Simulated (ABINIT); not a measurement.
## A self-consistent single point of Be (P6_3/mmc, 4 atoms in the cell) with ABINIT

Level of theory: PBEsol, norm-conserving pseudopotentials (PseudoDojo nc-sr-04 PBEsol standard) (plane waves; ABINIT).

The input file:

```
# Be, PseudoDojo nc-sr-04 PBEsol standard
pp_dirpath "./"
pseudos "Be.upf"
acell 3*1.0
rprim
         4.3386082588   -0.0000003047    0.0000000000
        -2.1693038655    3.7573451215    0.0000000000
         0.0000000000    0.0000000000   13.9595013689
natom 4
ntypat 1
znucl 4
typat 1 1 1 1
xred
         0.0000000000    0.0000000000    0.0000000000
         0.0000000000    0.0000000000    0.5000000000
         0.3333333333    0.6666666667    0.2500000000
         0.6666666667    0.3333333333    0.7500000000
ecut 1197 eV
ixc -116133
occopt 3
tsmear 0.1 eV
nband 13
kptopt 1
ngkpt 11 11 3
nshiftk 1
shiftk 0 0 0
nstep 80
tolvrs 1.0e-11
prtwf 0
prtden 0
enunit 2
```

Log, with long lists cut:

```
 Symmetries : space group P6_3/m m c (#194); Bravais hP (primitive hexag.)

 -outvars: echo values of preprocessed input variables --------
            acell      1.0000000000E+00  1.0000000000E+00  1.0000000000E+00 Bohr
             ecut      4.39889425E+01 Hartree
           enunit           2
              ixc     -116133
         kptrlatt       11    0    0      0   11    0      0    0    3
          kptrlen      4.18785041E+01
            natom           4
            nband          13
            ngfft          27      27      90
             nkpt          32
            nstep          80
             nsym          24
           ntypat           1
           occopt           3
            rprim      4.3386082588E+00 -3.0470000000E-07  0.0000000000E+00
                      -2.1693038655E+00  3.7573451215E+00  0.0000000000E+00
                       0.0000000000E+00  0.0000000000E+00  1.3959501369E+01
          spgroup         194
           tolvrs      1.00000000E-11
           tsmear      3.67493254E-03 Hartree
            typat      1  1  1  1
             xred      0.0000000000E+00  0.0000000000E+00  0.0000000000E+00
                       0.0000000000E+00  0.0000000000E+00  5.0000000000E-01
                       3.3333333333E-01  6.6666666667E-01  2.5000000000E-01
                       6.6666666667E-01  3.3333333333E-01  7.5000000000E-01
            znucl        4.00000

== DATASET  1 ==================================================================

 Real(R)+Recip(G) space primitive vectors, cartesian coordinates (Bohr,Bohr^-1):
 R(1)=  4.3386083 -0.0000003  0.0000000  G(1)=  0.2304887  0.1330727  0.0000000
 R(2)= -2.1693039  3.7573451  0.0000000  G(2)=  0.0000000  0.2661454  0.0000000
 R(3)=  0.0000000  0.0000000 13.9595014  G(3)=  0.0000000  0.0000000  0.0716358
 Unit cell volume ucvol=  2.2756288E+02 bohr^3
 Angles (23,13,12)=  9.00000000E+01  9.00000000E+01  1.20000000E+02 degrees

 getcut: wavevector=  0.0000  0.0000  0.0000  ngfft=  27  27  90
         ecut(hartree)=     43.989   => boxcut(ratio)=   2.00916

12 -116133 1 -1 1358                          pspcod,pspxc,lmax,lloc,mmax
     nproj     2     2

   2.47227715E+02                                ecore*ucvol(ha*bohr**3)

_setup2: Arith. and geom. avg. npw (full set) are    3171.287    3171.244

--- !BeginCycle
solver: {iscf: 7, nstep: 80, nline: 4, wfoptalg: 0, }
tolerances: {tolvrs: 1.00E-11, }
...

     iter   Etot(hartree)      deltaE(h)  residm     vres2
 ETOT  1  -55.481148236966    -5.548E+01 1.069E-01 1.821E+00
 ETOT  2  -55.524143202301    -4.299E-02 1.293E-02 9.991E-02
 ETOT  3  -55.524149059293    -5.857E-06 1.465E-03 3.119E-03
 ETOT  4  -55.524149257045    -1.978E-07 4.220E-04 1.162E-05
 ETOT  5  -55.524149257795    -7.494E-10 3.838E-04 2.237E-07
 ETOT  6  -55.524149257811    -1.640E-11 1.005E-04 7.988E-11
 ETOT  7  -55.524149257811    -2.132E-14 1.512E-04 4.131E-13

 At SCF step    7       vres2   =  4.13E-13 < tolvrs=  1.00E-11 =>converged.

 Cartesian components of stress tensor (hartree/bohr^3)
  sigma(1 1)=  2.31156133E-04  sigma(3 2)=  0.00000000E+00
  sigma(2 2)=  2.31156133E-04  sigma(3 1)=  0.00000000E+00
  sigma(3 3)=  3.12022859E-04  sigma(2 1)= -2.93864435E-14

 ----iterations are completed or convergence reached----

 reduced coordinates (array xred) for    4 atoms
       0.000000000000      0.000000000000      0.000000000000
       0.000000000000      0.000000000000      0.500000000000
       0.333333333333      0.666666666667      0.250000000000
       0.666666666667      0.333333333333      0.750000000000
 cartesian forces (eV/Angstrom) at end:
    1     -0.00000000000000    -0.00000000000000    -0.00000000000000
    2     -0.00000000000000    -0.00000000000000    -0.00000000000000
    3      0.00000000000000     0.00000000000000    -0.00000000000000
    4     -0.00000000000000    -0.00000000000000    -0.00000000000000
 frms,max,avg= 9.4026865E-29 1.9946111E-28   0.000E+00  0.000E+00  0.000E+00 e/A
 length scales=  1.000000000000  1.000000000000  1.000000000000 bohr
              =  0.529177208590  0.529177208590  0.529177208590 angstroms
 Fermi (or HOMO) energy (hartree) =   0.24648   Average Vxc (hartree)=  -0.40045
 Eigenvalues (hartree) for nkpt=  32  k points:
 kpt#   1, nband= 13, wtk=  0.00275, kpt=  0.0000  0.0000  0.0000 (reduced coord)
  -3.41626   -3.41593   -3.41583   -3.41550   -0.17244   -0.09773   -0.09685    0.06891
   0.25222    0.58416    0.58421    0.80970    0.80970
      occupation numbers for kpt#   1
   2.00000    2.00000    2.00000    2.00000    2.00000    2.00000    2.00000    2.00000
   0.34726    0.00000    0.00000    0.00000    0.00000
 prteigrs : prtvol=0 or 1, do not print more k-points.

 Fermi (or HOMO) energy (eV) =   6.70715   Average Vxc (eV)= -10.89673
 Eigenvalues (   eV  ) for nkpt=  32  k points:
 kpt#   1, nband= 13, wtk=  0.00275, kpt=  0.0000  0.0000  0.0000 (reduced coord)
 -92.96128  -92.95223  -92.94957  -92.94052   -4.69228   -2.65946   -2.63538    1.87521
   6.86316   15.89573   15.89721   22.03312   22.03312
 prteigrs : prtvol=0 or 1, do not print more k-points.

--- !EnergyTerms
comment             : Components of total free energy in Hartree
kinetic             :  3.46214441114296E+01
hartree             :  8.52170888295293E+00
xc                  : -9.52160102285991E+00
Ewald energy        : -2.40299278382304E+01
psp_core            :  1.08641496589387E+00
local_psp           : -2.55361469065784E+01
non_local_psp       : -4.06654088301977E+01
internal            : -5.55235166375900E+01
'-kT*entropy'       : -6.32620221291567E-04
total_energy        : -5.55241492578113E+01
total_energy_eV     : -1.51088893895424E+03
band_energy         : -2.69002769618231E+01
...

-Cartesian components of stress tensor (GPa)         [Pressure= -7.5939E+00 GPa]
- sigma(1 1)=  6.80084708E+00  sigma(3 2)=  0.00000000E+00
- sigma(2 2)=  6.80084708E+00  sigma(3 1)=  0.00000000E+00
- sigma(3 3)=  9.18002791E+00  sigma(2 1)= -8.64578872E-10

 Calculation completed.
```

The run converged in 7 iterations.

The starting cell was generated: these elements placed on a structure prototype, without a prior relaxation; it need not be a known phase or ordering of this composition. Its lattice was rescaled by a random factor within 2.5 % of one. With a pressure of about -8 GPa the cell is away from its equilibrium volume at this level.

Cost on one core of a shared machine: roughly 40 s.
